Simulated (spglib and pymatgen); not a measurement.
Zn2Cu(AsO4)2 in P-1

```cif
data_As2CuO8Zn2
_chemical_formula_sum 'Zn2 Cu1 As2 O8'
_space_group_name_H-M_alt 'P-1'
_space_group_IT_number 2
_space_group_name_Hall '-P 1'
_cell_length_a 5.15778
_cell_length_b 5.41754
_cell_length_c 6.85696
_cell_angle_alpha 69.893
_cell_angle_beta 87.296
_cell_angle_gamma 67.694
loop_
_atom_site_label
_atom_site_type_symbol
_atom_site_symmetry_multiplicity
_atom_site_Wyckoff_symbol
_atom_site_fract_x
_atom_site_fract_y
_atom_site_fract_z
_atom_site_occupancy
Zn1 Zn 2 i 0.22709 0.25597 0.18897 1
Cu1 Cu 1 h 0.50000 0.50000 0.50000 1
As1 As 2 i 0.13626 0.14803 0.72364 1
O1 O 2 i 0.26692 0.29710 0.49249 1
O2 O 2 i 0.62795 0.18893 0.15137 1
O3 O 2 i 0.08761 0.35346 0.87748 1
O4 O 2 i 0.18197 0.86982 0.33450 1
```

Question: Describe the stacking of atomic layers parallel to (001) and the surface mesh of an ideal cut.

Answer: Surface mesh 5.158 Å × 5.418 Å, angle 112.3°, area 25.85 Å². The stacking repeats (up to a lateral shift) every 6.409 Å. Layers (atoms within 0.1 Å grouped), per mesh:

```tsv
layer	height (Å)	atoms	formal charge	gap to next (Å)
1	0.00	O	-2	0.18
2	0.18	O	-2	0.24
3	0.43	Zn	+2	0.56
4	0.99	As	+5	0.37
5	1.36	O	-2	1.06
6	2.42	O2 Cu	-2	1.06
7	3.48	O	-2	0.37
8	3.85	As	+5	0.56
9	4.41	Zn	+2	0.24
10	4.65	O	-2	0.18
11	4.84	O	-2	1.57
```

With formal charges Zn +2, Cu +2, As +5, O -2: the layers are charged, but a repeat unit that starts at layer 1 has no dipole, Tasker type II (non-polar for that cut).

Structure: Materials Project mp-6278, relaxed with DFT. (spglib and pymatgen; tolerance 0.01 Å.)
